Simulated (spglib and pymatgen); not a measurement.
## TmMg₃: one structure

The cell below is in an arbitrary setting: basis, origin, orientation and order of atoms are not standard.

```
TmMg3
1.0
   -4.60813     0.00000     0.00000
    0.00000     4.60813     4.60813
    0.00000     4.60813     0.00000
Mg Tm
3 1
Direct
  0.23604   0.84286   0.29667
  0.73604   0.34286   0.79667
  0.23604   0.34286   0.29667
  0.73604   0.84286   0.79667
```

Reduce this cell to its standard setting and name the space group.

Cubic, point group m-3m, Pearson symbol cP4, Cu3Au type structure; the primitive cell holds 4 atoms. Sites, in one of the equivalent choices of origin:

Space group Pm-3m (No. 221); a = 4.608 Å, b = 4.608 Å, c = 4.608 Å, α = 90.00°, β = 90.00°, γ = 90.00°

```
atom  site  symmetry       x       y       z
----  ----  --------  ------  ------  ------
Tm      1a      m-3m  0.0000  0.0000  0.0000
Mg      3c    4/mm.m  0.0000  0.5000  0.5000
```

The structure is the DFT-relaxed one (GGA, GGA+U or r2SCAN) of Materials Project entry mp-1187579. By spglib and pymatgen, symprec 0.01 Å.
